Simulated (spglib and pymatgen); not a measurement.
Space group Fd-3m, origin choice 1 (No. 227); a = 9.8725 Å, b = 9.8725 Å, c = 9.8725 Å, α = 90.00°, β = 90.00°, γ = 90.00°

| atom | site | symmetry | x | y | z |
|---|---|---|---|---|---|
| V | 16d | .-3m | 0.6250 | 0.6250 | 0.6250 |
| Cu | 8a | -43m | 0.0000 | 0.0000 | 0.0000 |
| S | 32e | .3m | 0.3811 | 0.3811 | 0.3811 |

**Question.** Decompose the zone-centre vibrations into irreducible representations and say which are IR or Raman active.

**Answer.** Point group m-3m, 14 atoms in the primitive cell, 42 modes. Γ = A1g + Eg + T1g + 3T2g + 2A2u + 2Eu + 5T1u + 2T2u. Acoustic: T1u. IR active: 4T1u. Raman active: A1g + Eg + 3T2g. Silent: T1g + 2A2u + 2Eu + 2T2u. (Labels as in phonopy's character tables, standard setting.)

Structure: Materials Project mp-5178, relaxed with DFT. By spglib and pymatgen, symprec 0.01 Å.
